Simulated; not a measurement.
Band structure of MgGa2 (C2/m, 6 atoms in the cell).

```yaml
crystal:
  lattice:
    - [5.43750, -1.59339, 0.00000]
    - [5.43750, 1.59339, 0.00000]
    - [-2.09431, 0.00000, 6.73623]
  atoms:
    - { symbol: Mg, position: [0.36098, 0.36098, 0.46716] }
    - { symbol: Mg, position: [0.63902, 0.63902, 0.53284] }
    - { symbol: Ga, position: [0.69009, 0.69009, 0.13032] }
    - { symbol: Ga, position: [0.30991, 0.30991, 0.86968] }
    - { symbol: Ga, position: [0.97238, 0.97238, 0.18508] }
    - { symbol: Ga, position: [0.02762, 0.02762, 0.81492] }
```

Method: LDA (PW92), PAW files made with PBE (plane waves).

Settings: kpoints.mp_grid.grid = 5 5 3; hamiltonian.xc = lda; hamiltonian.pseudopotentials = {kind: paw} (the program's default PAW files); scf.occupations.method = fermi_dirac; scf.occupations.width = 0.05 eV; kpoints.band_path.npoints = 8.

The starting cell comes from a database of computed structures (which also holds hypothetical and non-ambient phases and stackings), without a prior relaxation at this level.

Levels in eV from the Fermi level, bands 32 to 39:
| point | 32 | 33 | 34 | 35 | 36 | 37 | 38 | 39 |
|---|---|---|---|---|---|---|---|---|
| Γ | -5.14 | -4.71 | -3.00 | -2.55 | 1.86 | 1.97 | 3.42 | 3.51 |
| Y | -6.05 | -3.34 | -3.23 | 1.50 | 1.51 | 2.08 | 3.04 | 3.20 |
| F | -4.98 | -4.71 | -2.77 | -0.70 | 1.21 | 1.55 | 2.38 | 3.22 |
| L | -6.26 | -2.66 | -2.34 | 1.05 | 1.30 | 1.39 | 1.55 | 3.89 |
| I | -3.98 | -3.41 | -2.74 | -1.15 | -0.47 | 0.42 | 0.92 | 1.91 |

Bands cross the Fermi level along this path, so the cell is metallic at this level.

Keys are those of the program.
